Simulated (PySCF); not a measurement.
Gas-phase reaction: 2 NH₂ ⇌ N₂H₂ + H₂

Energies from PySCF (xtb for GFN2), thermal terms from the rigid-rotor harmonic-oscillator model, ideal gas at 1 bar. 'Table' is the NASA 1993 thermochemical table (part measured, part estimated). † marks an energy on the PBE0/def2-TZVP geometry and frequencies; other levels use their own. CCSD(T) freezes the core. 6-31G* has spherical d functions here. Open shells (unrestricted): NH₂ (multiplicity 2); the rest are closed-shell singlets. GFN2 has no spin-polarisation term. B3LYP is the form with VWN-RPA correlation. CCSD(T) isn't extrapolated to the basis-set limit; its ΔH°(298 K) is -175.6 kJ in def2-SVP and -162.7 kJ in def2-TZVPP. The harmonic model lacks anharmonicity and excited electronic states, which grow with temperature; levels with a mode under 35 cm⁻¹ are left out. The table's entry may be an old estimate for NH₂, N₂H₂ (not checked at source).

```json
[
 {"level": "table", "ΔH°(298 K), kJ": "-166.4", "minus table": "-", "ΔG°(800 K), kJ": "-133.4"},
 {"level": "B3LYP/6-31G*", "ΔH°(298 K), kJ": "-177.7", "minus table": "-11.3", "ΔG°(800 K), kJ": "-144.6"},
 {"level": "CCSD(T)/def2-TZVPP†", "ΔH°(298 K), kJ": "-162.7", "minus table": "3.7", "ΔG°(800 K), kJ": "-129.7"},
 {"level": "GFN2-xTB", "ΔH°(298 K), kJ": "-323.9", "minus table": "-157.5", "ΔG°(800 K), kJ": "-292.4"},
 {"level": "PBE/def2-SVP", "ΔH°(298 K), kJ": "-203.1", "minus table": "-36.7", "ΔG°(800 K), kJ": "-170.0"},
 {"level": "PBE/def2-TZVP†", "ΔH°(298 K), kJ": "-185.3", "minus table": "-18.9", "ΔG°(800 K), kJ": "-152.3"},
 {"level": "PBE0/def2-QZVP†", "ΔH°(298 K), kJ": "-144.1", "minus table": "22.3", "ΔG°(800 K), kJ": "-111.1"},
 {"level": "PBE0/def2-TZVP", "ΔH°(298 K), kJ": "-151.7", "minus table": "14.7", "ΔG°(800 K), kJ": "-118.7"},
 {"level": "r2SCAN/def2-TZVP†", "ΔH°(298 K), kJ": "-139.5", "minus table": "26.9", "ΔG°(800 K), kJ": "-106.5"},
 {"level": "LDA/def2-TZVP†", "ΔH°(298 K), kJ": "-239.5", "minus table": "-73.1", "ΔG°(800 K), kJ": "-206.5"},
 {"level": "ωB97X-V/def2-TZVP†", "ΔH°(298 K), kJ": "-171.2", "minus table": "-4.8", "ΔG°(800 K), kJ": "-138.2"}
]
```
